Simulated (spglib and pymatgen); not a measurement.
CdAsPd5 in P4/mmm

Space group P4/mmm (No. 123); a = b = 4.0084 Å, c = 7.0635 Å, α = β = γ = 90.00°

| atom | site | symmetry | x | y | z |
|---|---|---|---|---|---|
| Cd | 1c | 4/mmm | 0.5000 | 0.5000 | 0.0000 |
| As | 1b | 4/mmm | 0.0000 | 0.0000 | 0.5000 |
| Pd | 4i | 2mm. | 0.0000 | 0.5000 | 0.2898 |
| Pd | 1a | 4/mmm | 0.0000 | 0.0000 | 0.0000 |

Question: Expand the sites to the full conventional cell.

Answer: 7 atoms, in fractional coordinates:

| atom | x | y | z |
|---|---|---|---|
| Cd | 0.5000 | 0.5000 | 0.0000 |
| As | 0.0000 | 0.0000 | 0.5000 |
| Pd | 0.0000 | 0.5000 | 0.2898 |
| Pd | 0.0000 | 0.5000 | 0.7102 |
| Pd | 0.5000 | 0.0000 | 0.2898 |
| Pd | 0.5000 | 0.0000 | 0.7102 |
| Pd | 0.0000 | 0.0000 | 0.0000 |

Coordinates from mp-1025294 of the Materials Project (computed, not measured). (spglib and pymatgen; tolerance 0.01 Å.)
